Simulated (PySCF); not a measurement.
Gas-phase reaction: CH₃GeH₃ + 2 Ge(CH₃)₄ = 3 GeH₃ + 3 C₃H₇ (i-propyl)

Computed with PySCF and rigid-rotor harmonic-oscillator thermochemistry at 1 bar. † marks an energy on the PBE0/def2-TZVP geometry and frequencies; other levels use their own. MP2 and CCSD(T) freeze the core. 6-31G* has spherical d functions here. Open shells (unrestricted): GeH₃ (multiplicity 2), C₃H₇ (i-propyl) (multiplicity 2); the rest are closed-shell singlets. Ge: all electrons, no relativistic terms. GeH₃: computed as isolated molecules; such fragments, hydroxides, amides, oligomers or adducts are transient or little studied in the gas. MP2 isn't extrapolated to the basis-set limit; its ΔH°(298 K) is 1061.0 kJ in def2-SVP and 1204.1 kJ in def2-TZVPP. CCSD(T) isn't extrapolated to the basis-set limit. The harmonic model lacks anharmonicity and excited electronic states, which grow with temperature; levels with a mode under 35 cm⁻¹ are left out. Internal rotation in CH₃GeH₃, Ge(CH₃)₄, C₃H₇ (i-propyl) is treated as a harmonic vibration of one conformer, which makes the entropy rough.

| level | ΔE electronic, kJ | ΔH°(298 K), kJ | ΔS°(298 K), J/K | ΔG°(1400 K), kJ |
|---|---|---|---|---|
| BLYP/def2-TZVP† | 1028 | 965 | 546 | 237 |
| CCSD(T)/def2-SVP† | 1059 | 996 | 546 | 268 |
| HF/6-31G* | 779 | 715 | 543 | -10 |
| HF/def2-TZVP† | 815 | 752 | 546 | 24 |
| MP2/def2-SVP† | 1124 | 1061 | 546 | 333 |
| PBE0/def2-TZVP | 1098 | 1035 | 546 | 307 |
| r2SCAN/def2-TZVP† | 1076 | 1014 | 546 | 285 |
ΔH° is lowest at HF/6-31G* and highest at MP2/def2-SVP†. No reference value is set beside these.
